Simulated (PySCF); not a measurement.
Gas-phase reaction: TiOCl2 + 2 H + 2 Cl = TiCl4.H2O

Energies from PySCF, thermal terms from the rigid-rotor harmonic-oscillator model, ideal gas at 1 bar. S°(298 K) at PBE0/def2-TZVP differs from the NASA 1993 table for TiOCl2 (+10 J/mol/K); whether the harmonic model or the table's entry is off was not settled. † marks an energy on the PBE0/def2-TZVP geometry and frequencies. CCSD(T) freezes the core. Open shells (unrestricted): H (multiplicity 2), Cl (multiplicity 2, electronic degeneracy 6); the rest are closed-shell singlets. Spin-orbit splitting is ignored; it lowers the true energy and changes the entropy of Cl. B3LYP is the form with VWN-RPA correlation. Adducts (TiCl4.H2O) have no counterpoise correction, and HF, PBE, BLYP, B3LYP and PBE0 lack dispersion. TiCl4.H2O: computed as isolated molecules; such fragments, hydroxides, amides, oligomers or adducts are transient or little studied in the gas. CCSD(T) isn't extrapolated to the basis-set limit. The harmonic model lacks anharmonicity and excited electronic states, which grow with temperature; levels with a mode under 35 cm⁻¹ are left out. Soft modes under 120 cm⁻¹ make the harmonic entropy rough for TiOCl2, TiCl4.H2O. Warning, large T1 diagnostic: TiCl4.H2O, TiOCl2 (CCSD(T)/def2-SVP†).

ΔH° and ΔS° at 298 K: B3LYP/def2-TZVP† -1079 kJ, -471 J/K; BLYP/def2-TZVP† -1059 kJ, -471 J/K; CCSD(T)/def2-SVP† -1027 kJ, -471 J/K.

Q: With the heat capacities included, give log10 K (1 bar) at 600, 1000, 1200, 1600, 2500 K from B3LYP/def2-TZVP†, BLYP/def2-TZVP†, CCSD(T)/def2-SVP†.

A: 
```
T (K)  B3LYP/def2-TZVP†  BLYP/def2-TZVP†  CCSD(T)/def2-SVP†
-----  ----------------  ---------------  -----------------
600                69.2             67.5               64.7
1000               31.5             30.5               28.8
1200               22.1             21.2               19.9
1600               10.3              9.7                8.6
2500               -2.4             -2.8               -3.4
```
